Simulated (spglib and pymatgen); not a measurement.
Simulated powder pattern, Cu Kα1, λ = 1.54056 Å (kinematic, ideal powder, no thermal factors, no anomalous dispersion; the 14 strongest lines at most, above 1 %, up to 2θ = 90°):

```tsv
2θ (°)	I/Imax (%)
15.74	100
18.19	35
25.84	42
30.40	41
31.79	47
36.87	96
41.41	15
45.57	17
48.51	22
53.13	59
55.77	19
63.25	13
66.42	19
89.99	25
```

**Question.** Pick the candidate that matches the pattern.
A. K2TiCl6, Fm-3m (No. 225), a = b = c = 9.8090 Å, α = β = γ = 90.00°
B. K2RuCl6, Fm-3m (No. 225), a = b = c = 9.7441 Å, α = β = γ = 90.00°
C. K(RuO2)4, I4/m (No. 87), a = b = 9.8255 Å, c = 3.1515 Å, α = β = γ = 90.00°
D. KVCl3, P6₃/mmc (No. 194), a = b = 6.9150 Å, c = 6.1601 Å, α = β = 90.00°, γ = 120.00°

**Answer.** B, K2RuCl6, Fm-3m (No. 225), a = b = c = 9.7441 Å, α = β = γ = 90.00°

Other candidates: KVCl3, DFT-relaxed, Materials Project mp-1205604; K(RuO2)4, DFT-relaxed, Materials Project mp-5628; K2TiCl6, DFT-relaxed, Materials Project mp-27839.

The structure is the DFT-relaxed one (GGA, GGA+U or r2SCAN) of Materials Project entry mp-23471. By spglib and pymatgen, symprec 0.01 Å.
